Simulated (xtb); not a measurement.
C4H5ClSi, SMILES C=CC#C[SiH2]Cl. All values are semi-empirical tight-binding results from xtb (GFN2-xTB unless named), good for trends rather than for accurate numbers. Coordinates come from a GFN2-xTB optimisation. This is a generated structure with no PubChem entry under its InChIKey; it may be hypothetical.

Optimised geometry:

Bonded distances (Å): C1–C2 1.329, C1–H7 1.077, C1–H8 1.076, C2–C3 1.409, C2–H9 1.084, C3–C4 1.211, C4–Si5 1.842, Si5–Cl6 2.025, Si5–H10 1.461, Si5–H11 1.461. Bond angles (°): C2–C1–H7 121.5, C2–C1–H8 121.6, H7–C1–H8 116.9, C1–C2–C3 123.3, C1–C2–H9 121.4, C3–C2–H9 115.4, C2–C3–C4 179.2, C3–C4–Si5 178.8, C4–Si5–Cl6 108.3, C4–Si5–H10 109.4, C4–Si5–H11 109.4, Cl6–Si5–H10 108.4, Cl6–Si5–H11 108.4, H10–Si5–H11 112.7.
Charge 0, spin multiplicity 1.

### Question
Estimate the properties. (An estimate is asked for; the answer gives what the named calculation found.)

### Answer

The point group as xtb finds it comes out as Cs. The orbital gap is 3.80 eV. The dipole moment is 2.00 D and the zero-point energy comes out as 42.9 kcal/mol. The G − E(el) at 298.15 K (modified RRHO) is 21.6 kcal/mol and the static polarisability (D4 model) comes out as 85.3 bohr³. The solvation energy, GFN2-xTB/ALPB(water) comes out as -1.3 kcal/mol and the solvation energy, GFN2-xTB/ALPB(dmso) is -6.3 kcal/mol.

### Question
Give the atomic charges and the Wiberg bond orders between heavy atoms. (Estimate from the structure and the level; the computed values follow.)

### Answer
charges (e) C1 -0.08, C2 0.00, C3 -0.01, C4 -0.13, Si5 0.50, Cl6 -0.28, H7 0.05, H8 0.04, H9 0.05, H10 -0.07, H11 -0.07. Bond orders C1–C2 1.88, C2–C3 1.14, C3–C4 2.73, C4–Si5 0.96, Si5–Cl6 1.06.
